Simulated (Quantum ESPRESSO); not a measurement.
Field gradients of Cs2TlSbF6 from the PAW reconstruction of the field gradient on a scalar-relativistic PBE ground state (a modified build of Quantum ESPRESSO, JTH datasets), 22.5 Ha, k-mesh 4×4×4 through Γ:

```xyz
10
Lattice="0.0000 4.9184 4.9184 4.9184 0.0000 4.9184 4.9184 4.9184 0.0000" Properties=species:S:1:pos:R:3 pbc="T T T"
Cs     7.3776     7.3776     7.3776
Cs     2.4592     2.4592     2.4592
Tl     4.9184     4.9184     4.9184
Sb     0.0000     0.0000     0.0000
F      2.2104     4.9184     4.9184
F      7.6263     4.9184     4.9184
F      4.9184     2.2104     4.9184
F      4.9184     7.6263     4.9184
F      4.9184     4.9184     2.2104
F      4.9184     4.9184     7.6263
```
The cell comes from the Materials Project (a computed structure). It is Cs2TlSbF6 in Fm-3m; whether this form has been observed was not checked. Stability against distortions was not tested.

Vzz is the sum of three terms, each taken along its main axis: the smooth valence density, the ions (nucleus and frozen core) with the augmentation charges of all other spheres, and the all-electron minus smooth density in the atom's own sphere. The split hangs on the datasets.  Cores are frozen. Against all-electron runs on small test molecules, this scheme's |Vzz| missed by −6 to +4 % (−29 % in KF) on F.

```
site                         smooth valence density  ions and other spheres  own sphere  Vzz (a.u.)
---------------------------  ----------------------  ----------------------  ----------  ----------
F (atoms 5, 6, 7, 8, 9, 10)                  -0.100                   0.220         [?]         [?]
```

**Question.** Some entries are withheld; supply them.

**Answer.** 
- F (atoms 5, 6, 7, 8, 9, 10), own sphere: 0.503
- F (atoms 5, 6, 7, 8, 9, 10), Vzz (a.u.): 0.622
